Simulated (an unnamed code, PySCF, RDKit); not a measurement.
Two conformers of C3H8O2 (SMILES COCCO), B3LYP-D3(BJ)/def2-TZVP minima.
Conformer 1 (charge 0, multiplicity 1):
```xyz
13

C      1.92608     0.44640     0.13500
O      0.53148     0.63178     0.24361
C     -0.19514    -0.58447     0.28688
C     -1.66601    -0.23298     0.26797
O     -2.02556     0.45792    -0.91696
H      2.38442     1.43341     0.09949
H      2.32356    -0.10196     0.99822
H      2.18536    -0.10419    -0.77783
H      0.05556    -1.20285    -0.58561
H      0.05290    -1.15000     1.19642
H     -1.90613     0.36282     1.15759
H     -2.26298    -1.14573     0.29737
H     -1.40355     1.18985    -1.01063
```
Conformer 2 (charge 0, multiplicity 1, Z-matrix in Å and degrees):
```
C
H 1 1.0938
H 1 1.0977 2 107.83
O 1 1.4147 2 106.10 3 -119.03
C 4 1.4139 1 114.20 2 160.32
H 5 1.0889 4 107.00 1 -175.08
H 5 1.0956 6 108.64 4 121.61
H 5 1.0972 6 109.02 7 118.15
C 1 1.5269 2 109.28 3 118.97
H 9 1.0901 1 110.76 2 -177.92
H 9 1.0959 10 107.80 1 119.58
O 9 1.4224 10 105.62 11 119.64
H 12 0.9634 9 108.72 10 -173.53
```

No zero-point or thermal terms.

The values were computed with the unnamed code with Gaussian orbitals; PySCF for the dispersion terms; RDKit for the force fields. Values without a source in brackets are computed.

**Question.** One of these levels gives 3.59 kcal/mol for the electronic energy of conformer 2 less that of conformer 1. Which?
A) UFF
B) BLYP-D3(BJ)/def2-TZVPP
C) SVWN5/def2-TZVPP
D) r2SCAN-D3(BJ)/def2-TZVPP

**Answer.** B, BLYP-D3(BJ)/def2-TZVPP. The others give 0.98 (UFF), 4.75 (SVWN5/def2-TZVPP), 4.18 (r2SCAN-D3(BJ)/def2-TZVPP)
